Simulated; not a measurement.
CoSi₂: one structure

Space group I4/mmm (No. 139); a = b = 3.2022 Å, c = 7.0403 Å, α = β = γ = 90.00°

```csv
atom,site,symmetry,x,y,z
Co,2a,4/mmm,0.0000,0.0000,0.0000
Si,4e,4mm,0.0000,0.0000,0.3345
```

Problem. Compute the powder pattern for Co Kα radiation (λ = 1.79026 Å).

Solution. Simulated powder pattern, Co Kα, λ = 1.79026 Å (kinematic, ideal powder, no thermal factors, no anomalous dispersion; the 30 strongest lines at most, above 1 %, up to 2θ = 90°):

```json
[
 {"2θ (°)": "29.46", "d (Å)": "3.520", "I/Imax (%)": "13", "hkl": "(002)"},
 {"2θ (°)": "35.77", "d (Å)": "2.915", "I/Imax (%)": "29", "hkl": "(101)"},
 {"2θ (°)": "46.57", "d (Å)": "2.264", "I/Imax (%)": "90", "hkl": "(110)"},
 {"2θ (°)": "56.07", "d (Å)": "1.904", "I/Imax (%)": "8.5", "hkl": "(112)"},
 {"2θ (°)": "56.44", "d (Å)": "1.893", "I/Imax (%)": "100", "hkl": "(103)"},
 {"2θ (°)": "61.14", "d (Å)": "1.760", "I/Imax (%)": "1.4", "hkl": "(004)"},
 {"2θ (°)": "67.98", "d (Å)": "1.601", "I/Imax (%)": "28", "hkl": "(200)"},
 {"2θ (°)": "75.79", "d (Å)": "1.457", "I/Imax (%)": "3.2", "hkl": "(202)"},
 {"2θ (°)": "79.27", "d (Å)": "1.403", "I/Imax (%)": "5.1", "hkl": "(211)"},
 {"2θ (°)": "80.20", "d (Å)": "1.390", "I/Imax (%)": "2.3", "hkl": "(114)"},
 {"2θ (°)": "87.97", "d (Å)": "1.289", "I/Imax (%)": "2.2", "hkl": "(105)"}
]
```

The structure was relaxed: PBE, not spin-polarised, no dispersion term. The cell is a decorated prototype, which may or may not be a known phase. Worked out with spglib and pymatgen to 0.01 Å.
